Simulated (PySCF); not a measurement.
A structure optimised at PBE-D3(BJ)/def2-SVP, used in a PySCF frequency run:

```
B
O 1 1.3612
H 2 0.9784 1 111.38
O 1 1.3657 2 121.23 3 -0.69
H 4 0.9800 1 111.04 2 -179.37
Si 1 2.0345 2 119.95 3 178.51
H 6 1.4993 1 119.69 2 57.32
Cl 6 2.0834 7 106.95 1 128.12
Cl 6 2.1125 7 106.64 8 116.23
```
Charge 0, spin multiplicity 1.

**Question.** Write its SMILES and formula.

**Answer.** OB(O)[SiH](Cl)Cl, BCl2H3O2Si

**Question.** What are its rotational constants (standard atomic weights)?

**Answer.** 1.8582, 1.4540, 0.90577 GHz
